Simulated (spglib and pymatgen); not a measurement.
# Ta: one structure

```cif
data_Ta30
_chemical_formula_sum 'Ta30'
_space_group_name_H-M_alt 'P-421m'
_space_group_IT_number 113
_space_group_name_Hall 'P -4 2ab'
_cell_length_a 10.22207
_cell_length_b 10.22207
_cell_length_c 5.30817
_cell_angle_alpha 90.000
_cell_angle_beta 90.000
_cell_angle_gamma 90.000
loop_
_atom_site_label
_atom_site_type_symbol
_atom_site_symmetry_multiplicity
_atom_site_Wyckoff_symbol
_atom_site_fract_x
_atom_site_fract_y
_atom_site_fract_z
_atom_site_occupancy
Ta1 Ta 2 c 0.00000 0.50000 0.24247 1
Ta2 Ta 8 f 0.06767 0.23903 0.24325 1
Ta3 Ta 8 f 0.03462 0.12825 0.74326 1
Ta4 Ta 4 e 0.60505 0.10505 0.25941 1
Ta5 Ta 4 e 0.31905 0.18095 0.00223 1
Ta6 Ta 4 e 0.31887 0.18113 0.50076 1
```

**Question.** Compute the powder pattern for Ag Kα radiation (λ = 0.560885 Å).

**Answer.** Simulated powder pattern, Ag Kα, λ = 0.560885 Å (kinematic, ideal powder, no thermal factors, no anomalous dispersion; the 30 strongest lines at most, above 1 %, up to 2θ = 30°):

```json
[
 {"2θ (°)": "12.13", "I/Imax (%)": "19", "hkl": "(002)"},
 {"2θ (°)": "12.99", "I/Imax (%)": "74", "hkl": "(410)"},
 {"2θ (°)": "13.37", "I/Imax (%)": "36", "hkl": "(330)"},
 {"2θ (°)": "13.68", "I/Imax (%)": "31", "hkl": "(202)"},
 {"2θ (°)": "14.04", "I/Imax (%)": "66", "hkl": "(212)"},
 {"2θ (°)": "14.34", "I/Imax (%)": "100", "hkl": "(411)"},
 {"2θ (°)": "14.69", "I/Imax (%)": "48", "hkl": "(331)"},
 {"2θ (°)": "15.07", "I/Imax (%)": "9.9", "hkl": "(222)"},
 {"2θ (°)": "15.72", "I/Imax (%)": "12", "hkl": "(312)"},
 {"2θ (°)": "20.93", "I/Imax (%)": "7.9", "hkl": "(522)"},
 {"2θ (°)": "22.11", "I/Imax (%)": "25", "hkl": "(532)"},
 {"2θ (°)": "22.37", "I/Imax (%)": "8.8", "hkl": "(550)"},
 {"2θ (°)": "22.46", "I/Imax (%)": "29", "hkl": "(413)"},
 {"2θ (°)": "22.56", "I/Imax (%)": "13", "hkl": "(602)"},
 {"2θ (°)": "22.68", "I/Imax (%)": "14", "hkl": "(333)"},
 {"2θ (°)": "22.78", "I/Imax (%)": "7.4", "hkl": "(612)"},
 {"2θ (°)": "23.04", "I/Imax (%)": "22", "hkl": "(720)"},
 {"2θ (°)": "23.20", "I/Imax (%)": "9.6", "hkl": "(551)+(711)"},
 {"2θ (°)": "23.44", "I/Imax (%)": "6.6", "hkl": "(622)"},
 {"2θ (°)": "23.66", "I/Imax (%)": "5.8", "hkl": "(542)"},
 {"2θ (°)": "23.85", "I/Imax (%)": "13", "hkl": "(721)"},
 {"2θ (°)": "24.40", "I/Imax (%)": "13", "hkl": "(004)"},
 {"2θ (°)": "26.15", "I/Imax (%)": "14", "hkl": "(820)"},
 {"2θ (°)": "26.87", "I/Imax (%)": "7.4", "hkl": "(821)"},
 {"2θ (°)": "26.92", "I/Imax (%)": "5.6", "hkl": "(660)"},
 {"2θ (°)": "27.74", "I/Imax (%)": "18", "hkl": "(414)"},
 {"2θ (°)": "27.92", "I/Imax (%)": "8.9", "hkl": "(334)"},
 {"2θ (°)": "28.20", "I/Imax (%)": "7.9", "hkl": "(802)"},
 {"2θ (°)": "28.38", "I/Imax (%)": "16", "hkl": "(742)+(812)"},
 {"2θ (°)": "29.54", "I/Imax (%)": "6.6", "hkl": "(723)"}
]
```

Structure: Materials Project mp-42, relaxed with DFT. (spglib and pymatgen; tolerance 0.01 Å.)
